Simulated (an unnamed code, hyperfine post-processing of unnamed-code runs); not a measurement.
**YMnF5: paramagnetic NMR shifts**

How far does Mn shift the 19F and 89Y resonances of YMnF5 at 330 K?

Calculated with the unnamed code; DFT, PBEsol+U, plane-wave PAW, default files (PAW set soft_2), collinear spin, scalar-relativistic.

## (1) The starting structure

Symmetry: Immm, No. 71, orthorhombic system. Conventional cell: a = 4.186 Å, b = 6.883 Å, c = 8.247 Å, α = 90.00°, β = 90.00°, γ = 90.00°. Nearest to Y lie 6 F at 2.09 to 2.17 Å. Nearest to Mn lie 6 F at 1.96 to 2.45 Å. Nearest to F lie 2 Y at 2.09 Å. Nearest to F lie 1 Mn at 1.96 Å and 1 Y at 2.17 Å. Nearest to F lie 1 Y at 2.16 Å and 2 Mn at 2.45 Å. Farther neighbours and most contacts between anions are not listed.

The cell is a computed entry of the Materials Project; it need not be the form that is stable at ambient conditions. The run's cell holds 14 atoms, a multiple of the primitive cell, so that one ion can be reversed against another. The atoms were relaxed beforehand at this level of theory at fixed cell, with all moments parallel.

## (2) Saturated spin state

With all Mn moments parallel, the spin density at each nucleus is that of the fully magnetised paramagnet. A Hubbard U holds the open shell closer to the ion than the plain functional does, which changes how much spin reaches the ligands.

File input.yaml:

```yaml
crystal:
  lattice:
    - [-8.37157844, 0.0, 0.0]
    - [-2.09289461, -3.44148789, 4.12347592]
    - [-2.09289461, 3.44148789, 4.12347592]
  atoms:
    - { symbol: "Y", position: [0.25, 0.5, 0.5] }
    - { symbol: "Y", position: [0.75, 0.5, 0.5] }
    - { symbol: Mn, position: [0.0, 0.0, 0.0], spin: 5.0 }
    - { symbol: Mn, position: [0.5, 0.0, 0.0], spin: 5.0 }
    - { symbol: F, position: [0.0, 0.5, 0.5] }
    - { symbol: F, position: [0.5, 0.5, 0.5] }
    - { symbol: F, position: [0.1186146234, 0.7627712565, 0.7627712565] }
    - { symbol: F, position: [0.6186146234, 0.7627712565, 0.7627712565] }
    - { symbol: F, position: [0.3813853766, 0.2372287435, 0.2372287435] }
    - { symbol: F, position: [0.8813853766, 0.2372287435, 0.2372287435] }
    - { symbol: F, position: [0.25, 0.813751637, 0.186248363] }
    - { symbol: F, position: [0.75, 0.813751637, 0.186248363] }
    - { symbol: F, position: [0.25, 0.186248363, 0.813751637] }
    - { symbol: F, position: [0.75, 0.186248363, 0.813751637] }
magnetization:
  spin_polarized: true
kpoints:
  mp_grid: { grid: [4, 5, 5] }
scf:
  lower_state_search: "off"
  occupations: { method: fermi_dirac, width: 0.02 }
hamiltonian:
  xc: pbesol
  hubbard: [{ species: Mn, l: d, u_eff: 3.9 }]
output:
  efg: { contact_densities: true, quadrupole_moments_barn: { Mn: 0.33 } }
  forces: false
  write_density: true
  write_potential: true
  elf: true
  volumetric_format: npy
```

Command:

```bash
> dft run input.yaml --threads 4 --pin off --max-ram 8192MiB --backend cpu --events-out ev --progress --plain --runs-dir out
```

Numbers of over 12 decimals in the logs are rounded to 6 here.

The log of the run:

```text
[a pick of lines, long numbers rounded; other set-up, energy and force rows are left out]
Functional definition: PBEsol
Crystal: 14 atoms, lattice volume = 237.600 Å³
Basis set: ecut = 420 eV, 4635 PW (Γ)
Symmetry: 8 space group operations
Magnetic group: BNS 71.533 (UNI 631), of the structure as read, at distance tolerance 6.2e-5 Å
k-points: 33 of 100
Functional: x = pbesol(κ = 0.804, μ = 0.123457), c = pbesol(β = 0.046)
SCF iter   1: F=—  HF=-23380.802765 eV  |F-HF|=—  |Δ(HF+E_count)|=         —  Δρ=3.68e-1 (↑1.33e-1 ↓3.68e-1)  dr2=5.97e2  dr2_m=4.02e1  M=3.223 μB ∫|m|=3.227 μB  β_m=0.30  ethr=3.10e-3  ⟨swp⟩=6.1  Hψ=19703  notcnv=0  defer=9
preconditioner: auto → Kerker (q_TF=auto, 2.441 Å⁻¹)  [metal: Δε(μ)=0.008 eV  Ē_g=13.807 eV  σ=0.020 eV  W_gap=0.10  n_scr=56 (ndim 8)  ℏωp=24.3 eV  f_vac=0.141  D(μ)=22.89/eV (n_scr^D=290)]
SCF iter   2: F=—  HF=-23353.705535 eV  |F-HF|=—  |Δ(HF+E_count)|=    2.71e1  Δρ=6.73e-2 (↑6.73e-2 ↓6.13e-2)  dr2=2.23e1  dr2_m=2.38e-1  M=10.000 μB ∫|m|=10.025 μB  β_m=0.30  ethr=3.10e-3  ⟨swp⟩=5.4  Hψ=15602  notcnv=0  defer=429
preconditioner: auto → Resta (q_TF=auto, 2.441 Å⁻¹)  ε∞=3.3  [insulator: Δε(μ)=2.773 eV  Ē_g=16.187 eV  σ=0.020 eV  W_gap=1.00  n_scr=56 (ndim 8)  ℏωp=24.3 eV  f_vac=0.125  D(μ)=0.00/eV (n_scr^D=0)  ε∞_Penn≈3.3]
SCF iter   3: F=—  HF=-23348.586730 eV  |F-HF|=—  |Δ(HF+E_count)|=    5.12e0  Δρ=3.63e-2 (↑3.17e-2 ↓3.63e-2)  dr2=7.12e0  dr2_m=1.11e-1  M=10.000 μB ∫|m|=10.020 μB  β_m=0.30  ethr=3.10e-3  ⟨swp⟩=3.3  Hψ=11327  notcnv=0  defer=522
SCF iter   4: F=—  HF=-23347.267306 eV  |F-HF|=—  |Δ(HF+E_count)|=    1.32e0  Δρ=2.04e-2 (↑1.34e-2 ↓2.04e-2)  dr2=1.95e0  dr2_m=1.43e-1  M=10.000 μB ∫|m|=10.015 μB  β_m=0.44  ethr=3.10e-3  ⟨swp⟩=3.1  Hψ=11492  notcnv=0  defer=555
SCF iter   5: F=—  HF=-23347.423909 eV  |F-HF|=—  |Δ(HF+E_count)|=   1.57e-1  Δρ=7.65e-3 (↑6.11e-3 ↓7.65e-3)  dr2=3.51e-1  dr2_m=4.76e-2  M=10.000 μB ∫|m|=10.017 μB  β_m=0.65  ethr=1.60e-3  ⟨swp⟩=3.2  Hψ=11159  notcnv=0  defer=599
SCF iter   6: F=—  HF=-23347.568012 eV  |F-HF|=—  |Δ(HF+E_count)|=   1.44e-1  Δρ=2.58e-3 (↑2.58e-3 ↓1.95e-3)  dr2=3.32e-2  dr2_m=9.15e-4  M=10.000 μB ∫|m|=10.022 μB  β_m=0.69  ethr=2.88e-4  ⟨swp⟩=4.1  Hψ=10377  notcnv=0  defer=599
SCF iter   7: F=—  HF=-23347.579204 eV  |F-HF|=—  |Δ(HF+E_count)|=   1.12e-2  Δρ=8.04e-4 (↑7.89e-4 ↓8.04e-4)  dr2=7.81e-3  dr2_m=2.08e-5  M=10.000 μB ∫|m|=10.022 μB  β_m=0.72  ethr=2.72e-5  ⟨swp⟩=3.2  Hψ=9074  notcnv=0  defer=604
SCF iter   8: F=—  HF=-23347.585807 eV  |F-HF|=—  |Δ(HF+E_count)|=   6.60e-3  Δρ=2.67e-4 (↑2.58e-4 ↓2.67e-4)  dr2=1.01e-3  dr2_m=1.70e-6  M=10.000 μB ∫|m|=10.022 μB  β_m=0.86  ethr=6.40e-6  ⟨swp⟩=2.6  Hψ=8366  notcnv=0  defer=610
SCF iter   9: F=—  HF=-23347.588095 eV  |F-HF|=—  |Δ(HF+E_count)|=   2.29e-3  Δρ=1.87e-4 (↑1.87e-4 ↓1.78e-4)  dr2=1.90e-4  dr2_m=1.19e-6  M=10.000 μB ∫|m|=10.022 μB  β_m=0.74  ethr=8.28e-7  ⟨swp⟩=2.5  Hψ=8740  notcnv=0  defer=610
SCF iter  10: F=—  HF=-23347.588123 eV  |F-HF|=—  |Δ(HF+E_count)|=   2.85e-5  Δρ=6.33e-5 (↑6.33e-5 ↓5.84e-5)  dr2=2.07e-5  dr2_m=3.64e-7  M=10.000 μB ∫|m|=10.022 μB  β_m=0.70  ethr=1.56e-7  ⟨swp⟩=2.0  Hψ=8000  notcnv=0  defer=610
SCF iter  11: F=—  HF=-23347.588082 eV  |F-HF|=—  |Δ(HF+E_count)|=   4.06e-5  Δρ=1.94e-5 (↑1.94e-5 ↓1.18e-5)  dr2=1.61e-6  dr2_m=1.22e-7  M=10.000 μB ∫|m|=10.022 μB  β_m=0.85  ethr=1.70e-8  ⟨swp⟩=2.0  Hψ=8029  notcnv=0  defer=610
SCF iter  12: F=—  HF=-23347.588088 eV  |F-HF|=—  |Δ(HF+E_count)|=   5.41e-6  Δρ=4.75e-6 (↑4.75e-6 ↓4.67e-6)  dr2=1.62e-7  dr2_m=1.57e-9  M=10.000 μB ∫|m|=10.022 μB  β_m=0.86  ethr=1.32e-9  ⟨swp⟩=2.0  Hψ=8535  notcnv=0  defer=610
SCF iter  13: F=—  HF=-23347.588088 eV  |F-HF|=—  |Δ(HF+E_count)|=   1.97e-7  Δρ=4.82e-6 (↑4.82e-6 ↓4.64e-6)  dr2=1.26e-7  dr2_m=8.03e-11  M=10.000 μB ∫|m|=10.022 μB  β_m=0.69  ethr=8.20e-11  ⟨swp⟩=11.2  Hψ=21030  notcnv=0
SCF iter  14: F=-23347.588088 eV  HF=-23347.588088 eV  |F-HF|=4.52e-9  |Δ(HF+E_count)|=   1.75e-8  Δρ=7.78e-7 (↑7.78e-7 ↓5.47e-7)  dr2=2.77e-9  dr2_m=3.90e-10  M=10.000 μB ∫|m|=10.022 μB  ethr=8.20e-11  ⟨swp⟩=2.5  Hψ=9577  notcnv=0
SCF 1 converged in 14 iterations: F = -23347.588088 eV  dr2 = 2.77e-9
SCF converged after 14 iterations
Magnetization: 10.0000 μB (66.0000 up, 56.0000 down)
Absolute magnetization: 10.0235 μB (∫|ρ↑−ρ↓|, with the PAW one-centre terms)
Per-site moments (μB) at R_I (Å): [(0.00284967, 0.863319026625), (0.00284967, 0.863319026625), (4.041390, 0.807021), (4.041390, 0.807021), (0.00230857, 0.863319026625), (0.00230857, 0.863319026625), (0.021080, 0.807021), (0.021080, 0.807021), (0.021080, 0.807021), (0.021080, 0.807021), (0.021123, 0.890812), (0.021123, 0.890812), (0.021123, 0.890812), (0.021123, 0.890812)]
Free energy (F): -23347.588088 eV
Fermi energy:    4.634928 eV
--- PAW observables at the nuclei: V_zz in 10²¹ V/m², potentials from the cell's mean, atoms counted from 1 ---
  atom   1  Y  V_zz =    +3.718115   η = 0.8669   by run symmetry: allowed
            electrostatic potential = -5709.961889 V   contact ρ = 443147.947947 e/Å³   contact ρ_s (e/Å³): all electrons +0.106533, valence +0.106966
  atom   2  Y  V_zz =    +3.718115   η = 0.8669   by run symmetry: allowed
            electrostatic potential = -5709.961889 V   contact ρ = 443147.947947 e/Å³   contact ρ_s (e/Å³): all electrons +0.106533, valence +0.106966
  atom   3  Mn V_zz =   -10.770524   η = 0.5789   by run symmetry: allowed   C_q = -85.9419 MHz
            electrostatic potential = -3022.960611 V   contact ρ = 87571.974104 e/Å³   contact ρ_s (e/Å³): all electrons -2.655097, valence +7.367484
  atom   4  Mn V_zz =   -10.770524   η = 0.5789   by run symmetry: allowed   C_q = -85.9419 MHz
            electrostatic potential = -3022.960611 V   contact ρ = 87571.974104 e/Å³   contact ρ_s (e/Å³): all electrons -2.655097, valence +7.367484
  atom   5  F  V_zz =    -1.757485   η = 0.9536   by run symmetry: allowed
            electrostatic potential = -734.373872 V   contact ρ = 3109.000188 e/Å³   contact ρ_s (e/Å³): all electrons +0.027452, valence +0.033299
  atom   6  F  V_zz =    -1.757485   η = 0.9536   by run symmetry: allowed
            electrostatic potential = -734.373872 V   contact ρ = 3109.000188 e/Å³   contact ρ_s (e/Å³): all electrons +0.027452, valence +0.033299
  atom   7  F  V_zz =    +7.333705   η = 0.1153   by run symmetry: allowed
            electrostatic potential = -734.840071 V   contact ρ = 3108.730003 e/Å³   contact ρ_s (e/Å³): all electrons +0.177823, valence +0.227338
  atom   8  F  V_zz =    +7.333705   η = 0.1153   by run symmetry: allowed
            electrostatic potential = -734.840071 V   contact ρ = 3108.730003 e/Å³   contact ρ_s (e/Å³): all electrons +0.177823, valence +0.227338
  atom   9  F  V_zz =    +7.333705   η = 0.1153   by run symmetry: allowed
            electrostatic potential = -734.840071 V   contact ρ = 3108.730003 e/Å³   contact ρ_s (e/Å³): all electrons +0.177823, valence +0.227338
  atom  10  F  V_zz =    +7.333705   η = 0.1153   by run symmetry: allowed
            electrostatic potential = -734.840071 V   contact ρ = 3108.730003 e/Å³   contact ρ_s (e/Å³): all electrons +0.177823, valence +0.227338
  atom  11  F  V_zz =    +4.683573   η = 0.8055   by run symmetry: allowed
            electrostatic potential = -735.238785 V   contact ρ = 3109.650531 e/Å³   contact ρ_s (e/Å³): all electrons +0.426125, valence +0.487305
  atom  12  F  V_zz =    +4.683573   η = 0.8055   by run symmetry: allowed
            electrostatic potential = -735.238785 V   contact ρ = 3109.650531 e/Å³   contact ρ_s (e/Å³): all electrons +0.426125, valence +0.487305
  atom  13  F  V_zz =    +4.683573   η = 0.8055   by run symmetry: allowed
            electrostatic potential = -735.238785 V   contact ρ = 3109.650531 e/Å³   contact ρ_s (e/Å³): all electrons +0.426125, valence +0.487305
  atom  14  F  V_zz =    +4.683573   η = 0.8055   by run symmetry: allowed
            electrostatic potential = -735.238785 V   contact ρ = 3109.650531 e/Å³   contact ρ_s (e/Å³): all electrons +0.426125, valence +0.487305
--- Band table (eV; the first three rows and the last of 66) ---
  k-point 0 ↑: bands = ["-77.1517", "-77.1517", "-46.1560", "-46.1559", "-45.9983", "-45.9975", "-45.9218", "-45.9218", "-37.0837", "-37.0666", "-20.8613", "-19.6160", "-19.5969", "-19.5189", "-19.1635", "-19.1549", "-18.9775", "-18.8155", "-18.4221", "-18.4006", "-17.5090", "-16.3775", "-16.3295", "-15.9960", "-15.9960", "-15.4108", "-3.0505", "-2.7332", "-2.4094", "-1.8511", "-1.6883", "-1.6762", "-1.6537", "-1.573 [...]
  k-point 1 ↑: bands = ["-77.1517", "-77.1517", "-46.1560", "-46.1559", "-45.9983", "-45.9975", "-45.9218", "-45.9218", "-37.0837", "-37.0667", "-20.8611", "-19.5969", "-19.5865", "-19.5622", "-19.2102", "-19.2021", "-18.9119", "-18.8611", "-18.3418", "-18.3336", "-17.5091", "-16.3558", "-16.3494", "-16.0373", "-16.0306", "-15.4108", "-2.8964", "-2.7933", "-2.6513", "-1.7895", "-1.6954", "-1.6904", "-1.6197", "-1.555 [...]
  k-point 2 ↑: bands = ["-77.1517", "-77.1516", "-46.1560", "-46.1559", "-45.9983", "-45.9975", "-45.9218", "-45.9218", "-37.0837", "-37.0669", "-20.8608", "-19.6216", "-19.5968", "-19.5301", "-19.2733", "-19.2549", "-18.9426", "-18.8319", "-18.2324", "-18.2186", "-17.5093", "-16.3843", "-16.3213", "-16.1060", "-16.0889", "-15.4108", "-3.0358", "-2.6983", "-2.5222", "-1.9239", "-1.8253", "-1.5916", "-1.5229", "-1.487 [...]
  k-point 32 ↓: bands = ["-72.0912", "-72.0912", "-41.2071", "-41.2071", "-40.9986", "-40.9986", "-40.9432", "-40.9432", "-37.0709", "-37.0709", "-20.3734", "-20.3734", "-19.5125", "-19.5125", "-19.1703", "-19.1703", "-18.8012", "-18.8012", "-18.2853", "-18.2853", "-16.3341", "-16.3341", "-16.3173", "-16.3173", "-16.0093", "-16.0093", "-2.0312", "-2.0312", "-1.6082", "-1.6082", "-1.3404", "-1.3404", "-1.1728", "-1.17 [...]
Occupation matrices written to <dir>
```

It took 30 s on 4 threads of Arm Neoverse V2, shared host; peak memory 1.6 GiB.

The cell holds 10.00 μB on 2 Mn, so S = 2.50. The contact field is B = (2μ₀/3) μB ρ_s, 7.769 T for 1 e/Å³, and A_iso = γB/(2πS) sums over all ions. The valence part leaves out the polarisation of the shells that the files keep in the core (H has none; for Li and Na most or all inner electrons count as valence):

```
site  atom  atoms in cell                                  links to Mn  field (T)  valence part (T)  A_iso (MHz)
F(1)     5              2                           no Mn within 3.2 Å      0.213             0.259         3.42
F(2)     7              4                     bonded to 1 Mn at 1.96 Å       1.38              1.77         22.1
F(3)    11              4                     bonded to 2 Mn at 2.45 Å       3.31              3.79         53.1
   Y     1              2  6 Mn through links of 121° (4) and 180° (2)      0.828             0.831       -0.694
```

Spin density in the ac plane at fractional y = 0.500, with atoms of Y and F within 0.2 Å of it.

Ten even steps from '0' (0.00 × 1e-3 e/Å³) to '9' (5.08 × 1e-3 e/Å³), each cell a mean:
```
00000000000000000000000
00000000000000000000000
00000000000000000000000
00011100000000011100000
00011110000000011100000
00001110000100011100001
60001111002820011110005
91001111001850011111003
42000111000330001111001
00000111000000000111000
00000011100000000111000
00000001100000000011000
00000000000000000000000
00000000000000000000000
00000000000000000000000
```
Columns run along a (8.4 Å), rows up along c (5.8 Å). Atoms in or near the plane, at fractional coordinates: Y at (0.25, 0.50), Y at (0.75, 0.50), F at (0.00, 0.50), F at (0.50, 0.50).

## (3) Reversing single moments

Above the ordering point the moments are not free: their couplings set the Weiss constant, which scales every shift. Reversing one ion measures these couplings, and shows at once how much of each shift that ion sends.

input.yaml, as its differences from that of step 2:

```diff
@@ -8,4 +8,4 @@
     - { symbol: "Y", position: [0.75, 0.5, 0.5] }
-    - { symbol: Mn, position: [0.0, 0.0, 0.0], spin: 5.0 }
-    - { symbol: Mn, position: [0.5, 0.0, 0.0], spin: 5.0 }
+    - { symbol: Mn, position: [0.0, 0.0, 0.0], spin: -4.0 }
+    - { symbol: Mn, position: [0.5, 0.0, 0.0], spin: 4.0 }
     - { symbol: F, position: [0.0, 0.5, 0.5] }
@@ -33,5 +33 @@
   forces: false
-  write_density: true
-  write_potential: true
-  elf: true
-  volumetric_format: npy
```

The log of the run:

```text
[a pick of lines, long numbers rounded; other set-up, energy and force rows are left out]
[...]
atom   1  Y  V_zz =    +3.721915   η = 0.8661   by run symmetry: allowed
[...]
atom   2  Y  V_zz =    +3.721915   η = 0.8661   by run symmetry: allowed
[...]
atom   3  Mn V_zz =   -10.764286   η = 0.5799   by run symmetry: allowed   C_q = -85.8922 MHz
[...]
atom   4  Mn V_zz =   -10.764286   η = 0.5799   by run symmetry: allowed   C_q = -85.8922 MHz
[...]
atom   5  F  V_zz =    -1.756831   η = 0.9552   by run symmetry: allowed
[...]
atom   6  F  V_zz =    -1.756831   η = 0.9552   by run symmetry: allowed
[...]
atom   7  F  V_zz =    +7.343357   η = 0.1152   by run symmetry: allowed
[...]
atom   8  F  V_zz =    +7.343357   η = 0.1152   by run symmetry: allowed
[...]
atom   9  F  V_zz =    +7.343357   η = 0.1152   by run symmetry: allowed
[...]
atom  10  F  V_zz =    +7.343357   η = 0.1152   by run symmetry: allowed
[...]
atom  11  F  V_zz =    +4.704718   η = 0.8019   by run symmetry: allowed
[...]
atom  12  F  V_zz =    +4.704718   η = 0.8019   by run symmetry: allowed
[...]
atom  13  F  V_zz =    +4.704718   η = 0.8019   by run symmetry: allowed
[...]
atom  14  F  V_zz =    +4.704718   η = 0.8019   by run symmetry: allowed
[...]
Occupation matrices written to <dir>
```

Elapsed: 14 s, on 4 threads; peak memory 1.5 GiB.

The parallel state has -23347.5881 eV at zero smearing. Each flip reverses one ion with all its periodic images. It gives an energy and, by half the change of the contact field, the share of that set of ions in each shift at 330 K (ppm; atoms of one site can get unlike shares):

```
atom reversed  energy (eV)  change (meV)       F(1)        F(2)  F(3)     Y
          Mn3  -23347.5923          -4.2  128 / 885  224 / 6340  7860  1970
```

In mean-field theory Θ = ΔE (S + 1) / (6 S k_B): Θ = -11 K. Couplings between an ion and its own images are missing, but in this cell they lie beyond the nearest magnetic neighbours. Θ = 0 is used for the shifts.

## (4) Cost against result

Spin transfer to the ligands hangs on how far the functional delocalises the open shell, so other levels show how much the fields depend on it.

Contact fields (T) with all moments parallel; times on 4 threads of Arm Neoverse V2, shared host. PBE0 ran on a 3×3×3 mesh, against 4×5×5 for the first row.

```
              level  moment (μB)     time   F(1)  F(2)  F(3)      Y
PBEsol +U Mn 3.9 eV        10.00     30 s  0.213  1.38  3.31  0.828
  PBEsol +U Mn 3 eV        10.00     27 s  0.229  1.43  3.50  0.905
             PBEsol        10.00     27 s  0.308  1.54  4.30   1.20
               PBE0        10.00  1.8 min  0.203  1.99  3.62  0.830
```

## (5) Shifts at temperature

The shift is δ = B · g μB (S + 1) / (3 k_B (T − Θ)) with g = 2; at 330 K and Θ = 0 K one tesla gives 4749 ppm. The anisotropy is a sum over point dipoles on the Mn ions, scaled alike; on atoms bound to Mn, spin in their own p shell adds an anisotropy that this leaves out.

```
site  nucleus  δ_iso (ppm)  with the calculated Θ  reduced anisotropy (ppm)  asymmetry
F(1)      19F         1010                    979                      1370       0.42
F(2)      19F         6560                   6340                      5540       0.01
F(3)      19F        15700                  15200                      3160       0.63
   Y      89Y         3930                   3800                       634       0.85
```

The reduced anisotropy is δ_zz − δ_iso, with zz the principal value farthest from δ_iso. The Weiss constant adds its own doubt: exchange couplings from semilocal functionals with a U can miss even their sign, and a Θ lower by 100 K would lower every shift by 23 %.

## (6) Results

```
spin of Mn                                   : 2.50
Weiss constant, mean field (rough, not used) : -11 K
19F contact shift at 330 K, Θ = 0 K          : 1010, 6560, 15700 ppm
89Y contact shift at 330 K, Θ = 0 K          : 3930 ppm
```

In words: At 330 K the Mn moments shift 19F on F(1) by 1010 ppm, 19F on F(2) by 6560 ppm, 19F on F(3) by 15700 ppm and 89Y on Y by 3930 ppm, scaled with a pure Curie law. No measured Weiss constant is at hand, and the one from single flips is too rough to scale with, so the shifts are given for a pure Curie law; each 30 K of Θ would move them by about 9 %. The calculated Θ of -11 K would multiply them by 0.97. Over the levels shown that keep the moment, the field at F(1) runs from 0.203 T (PBE0) to 0.308 T (PBEsol). 2 further runs of this session (trial settings, or flips that did not finish) are not shown. All this holds only well above the ordering temperature and the strongest exchange, neither of which is computed. The orbital (chemical) shift and the pseudocontact shift from g anisotropy are not included. For anions bound to the magnetic ion the point-dipole anisotropy lacks the spin in their own p orbitals, and their lines are broad and relax fast. On F(2) total and valence fields differ by over a quarter of the total (by up to 0.28 times the total); that core part hangs on the functional and on the program's treatment of the cores, and where it exceeds the total neither size nor sign of the shift is settled. The dipole sum is for a spherical crystallite; bulk susceptibility, which broadens real lines, is left out.

[Logs are printed without paths, hosts, clocks, repeated set-up lines and the standing remarks that a program may print on its own settings, such as how far it seeks lower states.]

[Hosts, paths, dates, database ids (printed as entryN), source tags and the programs' standing remarks are cut or masked in the printed files.]
